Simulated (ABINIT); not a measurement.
# ABINIT run on NaF (Fm-3m, 2 atoms in the cell): self-consistent single point

Computed with PBE, norm-conserving pseudopotentials (PseudoDojo nc-sr-05 PBE standard) (plane waves; ABINIT).

This input was run:

```
# NaF, PseudoDojo nc-sr-05 PBE standard
pp_dirpath "./"
pseudos "Na.upf, F.upf"
acell 3*1.0
rprim
        -0.0000000000    4.2847253307    4.2847253307
         4.2847253307    0.0000000000    4.2847253307
         4.2847253307    4.2847253307   -0.0000000000
natom 2
ntypat 2
znucl 11 9
typat 1 2
xred
         0.0000000000    0.0000000000    0.0000000000
         0.5000000000    0.5000000000    0.5000000000
ecut 44 Ha
ixc 11
occopt 1
nband 10
kptopt 1
ngkpt 10 10 10
nshiftk 1
shiftk 0 0 0
nstep 80
tolvrs 1.0e-11
diemac 12
prtwf 0
prtden 0
enunit 1
```

Log, with long lists cut:

```
 Symmetries : space group Fm -3 m (#225); Bravais cF (face-center cubic)

 -outvars: echo values of preprocessed input variables --------
            acell      1.0000000000E+00  1.0000000000E+00  1.0000000000E+00 Bohr
           diemac      1.20000000E+01
             ecut      4.40000000E+01 Hartree
           enunit           1
              ixc          11
         kptrlatt       10    0    0      0   10    0      0    0   10
          kptrlen      6.05951667E+01
            natom           2
            nband          10
            ngfft          40      40      40
             nkpt          47
            nstep          80
             nsym          48
           ntypat           2
            rprim     -0.0000000000E+00  4.2847253307E+00  4.2847253307E+00
                       4.2847253307E+00  0.0000000000E+00  4.2847253307E+00
                       4.2847253307E+00  4.2847253307E+00 -0.0000000000E+00
          spgroup         225
           tolvrs      1.00000000E-11
            typat      1  2
             xred      0.0000000000E+00  0.0000000000E+00  0.0000000000E+00
                       5.0000000000E-01  5.0000000000E-01  5.0000000000E-01
            znucl       11.00000    9.00000

== DATASET  1 ==================================================================

 Exchange-correlation functional for the present dataset will be:
  GGA: Perdew-Burke-Ernzerhof functional - ixc=11
 Citation for XC functional:
  J.P.Perdew, K.Burke, M.Ernzerhof, PRL 77, 3865 (1996)

 Real(R)+Recip(G) space primitive vectors, cartesian coordinates (Bohr,Bohr^-1):
 R(1)=  0.0000000  4.2847253  4.2847253  G(1)= -0.1166936  0.1166936  0.1166936
 R(2)=  4.2847253  0.0000000  4.2847253  G(2)=  0.1166936 -0.1166936  0.1166936
 R(3)=  4.2847253  4.2847253  0.0000000  G(3)=  0.1166936  0.1166936 -0.1166936
 Unit cell volume ucvol=  1.5732544E+02 bohr^3
 Angles (23,13,12)=  6.00000000E+01  6.00000000E+01  6.00000000E+01 degrees

 getcut: wavevector=  0.0000  0.0000  0.0000  ngfft=  40  40  40
         ecut(hartree)=     44.000   => boxcut(ratio)=   2.21070

12 -101130 1 -1 1992                          pspcod,pspxc,lmax,lloc,mmax
     nproj     2     2     0

12 -101130 2 -1 832                           pspcod,pspxc,lmax,lloc,mmax
     nproj     2     2     1

   2.27787081E+02                                ecore*ucvol(ha*bohr**3)

_setup2: Arith. and geom. avg. npw (full set) are    2192.751    2192.732

--- !BeginCycle
solver: {iscf: 7, nstep: 80, nline: 4, wfoptalg: 0, }
tolerances: {tolvrs: 1.00E-11, }
...

     iter   Etot(hartree)      deltaE(h)  residm     vres2
 ETOT  1  -70.399317269736    -7.040E+01 1.757E-01 3.806E+02
 ETOT  2  -70.415177534192    -1.586E-02 5.862E-04 3.369E+02
 ETOT  3  -70.480162369387    -6.498E-02 6.652E-03 1.220E+01
 ETOT  4  -70.481965331225    -1.803E-03 2.256E-04 7.233E-02
 ETOT  5  -70.481974876417    -9.545E-06 1.026E-04 1.114E-02
 ETOT  6  -70.481977178832    -2.302E-06 2.222E-06 4.179E-04
 ETOT  7  -70.481977227623    -4.879E-08 1.413E-06 1.363E-05
 ETOT  8  -70.481977228728    -1.105E-09 8.143E-08 2.424E-08
 ETOT  9  -70.481977228731    -2.316E-12 4.312E-08 1.844E-10
 ETOT 10  -70.481977228730     2.132E-13 4.217E-09 2.088E-12

 At SCF step   10       vres2   =  2.09E-12 < tolvrs=  1.00E-11 =>converged.

 Cartesian components of stress tensor (hartree/bohr^3)
  sigma(1 1)= -2.07595207E-04  sigma(3 2)=  0.00000000E+00
  sigma(2 2)= -2.07595207E-04  sigma(3 1)=  0.00000000E+00
  sigma(3 3)= -2.07595207E-04  sigma(2 1)=  0.00000000E+00

 ----iterations are completed or convergence reached----

 reduced coordinates (array xred) for    2 atoms
       0.000000000000      0.000000000000      0.000000000000
       0.500000000000      0.500000000000      0.500000000000
 cartesian forces (eV/Angstrom) at end:
    1     -0.00000000000000    -0.00000000000000    -0.00000000000000
    2     -0.00000000000000    -0.00000000000000    -0.00000000000000
 frms,max,avg= 0.0000000E+00 0.0000000E+00   0.000E+00  0.000E+00  0.000E+00 e/A
 length scales=  1.000000000000  1.000000000000  1.000000000000 bohr
              =  0.529177208590  0.529177208590  0.529177208590 angstroms
 Fermi (or HOMO) energy (eV) =  -1.03246   Average Vxc (eV)=  -9.42106
 Eigenvalues (   eV  ) for nkpt=  47  k points:
 kpt#   1, nband= 10, wtk=  0.00100, kpt=  0.0000  0.0000  0.0000 (reduced coord)
 -47.93725  -20.23648  -19.81712  -19.81712  -19.81712   -1.03246   -1.03246   -1.03246
   5.67662   18.53270
 prteigrs : prtvol=0 or 1, do not print more k-points.

--- !EnergyTerms
comment             : Components of total free energy in Hartree
kinetic             :  4.42059196231691E+01
hartree             :  2.21296615773920E+01
xc                  : -1.25126050157072E+01
Ewald energy        : -4.27879476819209E+01
psp_core            :  1.44787187499480E+00
local_psp           : -6.54993291057014E+01
non_local_psp       : -1.74655485009568E+01
total_energy        : -7.04819772287305E+01
total_energy_eV     : -1.91791213758276E+03
band_energy         : -9.75283994789070E+00
...

-Cartesian components of stress tensor (GPa)         [Pressure=  6.1077E+00 GPa]
- sigma(1 1)= -6.10766081E+00  sigma(3 2)=  0.00000000E+00
- sigma(2 2)= -6.10766081E+00  sigma(3 1)=  0.00000000E+00
- sigma(3 3)= -6.10766081E+00  sigma(2 1)=  0.00000000E+00

 Calculation completed.
```

The run converged in 10 iterations.

The starting cell comes from a database of computed structures (which also holds hypothetical and non-ambient phases and stackings), without a prior relaxation at this level. Its lattice was rescaled by a random factor within 2.5 % of one. With a pressure of about 6 GPa the cell is away from its equilibrium volume at this level.

Cost on one core of a shared machine: roughly 40 s.
